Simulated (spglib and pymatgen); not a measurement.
**Al₈Cr₅: one structure**

```
CELL_PARAMETERS angstrom
      6.44199     3.71928     2.59713
     -6.44199     3.71928     2.59713
      0.00000    -7.43856     2.59713
ATOMIC_POSITIONS crystal
  Al 0.30350 0.30350 0.30350
  Al 0.99800 0.35345 0.35345
  Al 0.35345 0.99800 0.35345
  Al 0.35345 0.35345 0.99800
  Al 0.44140 0.66350 0.66350
  Al 0.66350 0.44140 0.66350
  Al 0.66350 0.66350 0.44140
  Al 0.61640 0.26525 0.26525
  Al 0.26525 0.61640 0.26525
  Al 0.26525 0.26525 0.61640
  Al 0.33330 0.96190 0.71920
  Al 0.71920 0.33330 0.96190
  Al 0.96190 0.71920 0.33330
  Al 0.71920 0.96190 0.33330
  Al 0.96190 0.33330 0.71920
  Al 0.33330 0.71920 0.96190
  Cr 0.84890 0.84890 0.84890
  Cr 0.20270 0.98460 0.98460
  Cr 0.98460 0.20270 0.98460
  Cr 0.98460 0.98460 0.20270
  Cr 0.66630 0.01215 0.01215
  Cr 0.01215 0.66630 0.01215
  Cr 0.01215 0.01215 0.66630
  Cr 0.98400 0.63495 0.63495
  Cr 0.63495 0.98400 0.63495
  Cr 0.63495 0.63495 0.98400
```

Problem. Write the same structure as an XYZ file.

Solution. 
```xyz
26
Lattice="6.4420 3.7193 2.5971 -6.4420 3.7193 2.5971 0.0000 -7.4386 2.5971" Properties=species:S:1:pos:R:3 pbc="T T T"
Al     0.0000     0.0000     2.3647
Al     4.1522     2.3973     4.4278
Al    -4.1522     2.3973     4.4278
Al     0.0000    -4.7945     4.4278
Al    -1.4308    -0.8261     4.5928
Al     1.4308    -0.8261     4.5928
Al     0.0000     1.6521     4.5928
Al     2.2621     1.3060     2.9786
Al    -2.2621     1.3060     2.9786
Al     0.0000    -2.6121     2.9786
Al    -4.0494    -0.5326     5.2317
Al     2.4860    -3.2406     5.2317
Al     1.5635     3.7732     5.2317
Al    -1.5635     3.7732     5.2317
Al     4.0494    -0.5326     5.2317
Al    -2.4860    -3.2406     5.2317
Cr     0.0000     0.0000     6.6141
Cr    -5.0370    -2.9081     5.6407
Cr     5.0370    -2.9081     5.6407
Cr     0.0000     5.8162     5.6407
Cr     4.2140     2.4330     1.7936
Cr    -4.2140     2.4330     1.7936
Cr     0.0000    -4.8659     1.7936
Cr     2.2486     1.2982     5.8537
Cr    -2.2486     1.2982     5.8537
Cr     0.0000    -2.5964     5.8537
```

The structure is the DFT-relaxed one (GGA, GGA+U or r2SCAN) of Materials Project entry mp-19954. (spglib and pymatgen; tolerance 0.01 Å.)
